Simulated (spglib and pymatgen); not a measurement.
# CuTe₂Br in P2₁/c

Space group P2₁/c (No. 14); a = 8.3711 Å, b = 5.1315 Å, c = 12.5747 Å, α = γ = 90.00°, β = 115.66°

```csv
atom,site,symmetry,x,y,z
Cu,4e,1,0.1804,0.6331,0.2498
Te,4e,1,0.2778,0.9762,0.1449
Te,4e,1,0.4142,0.2905,0.3531
Br,4e,1,0.0861,0.8860,0.3795
```

### Question
Describe the stacking of atomic layers parallel to (100) and the surface mesh of an ideal cut.

### Answer
Surface mesh 5.131 Å × 12.575 Å, angle 90.0°, area 64.53 Å². The stacking repeats (up to a lateral shift) every 7.546 Å. Layers (atoms within 0.1 Å grouped), per mesh:

| layer | height (Å) | atoms | gap to next (Å) |
|---|---|---|---|
| 1 | 0.00 | Br2 | 0.71 |
| 2 | 0.71 | Cu2 | 0.73 |
| 3 | 1.45 | Te2 | 1.03 |
| 4 | 2.48 | Te2 | 1.30 |
| 5 | 3.77 | Te2 | 1.03 |
| 6 | 4.80 | Te2 | 0.73 |
| 7 | 5.53 | Cu2 | 0.71 |
| 8 | 6.25 | Br2 | 1.30 |

Structure: Materials Project mp-31036, relaxed with DFT. (spglib and pymatgen; tolerance 0.01 Å.)
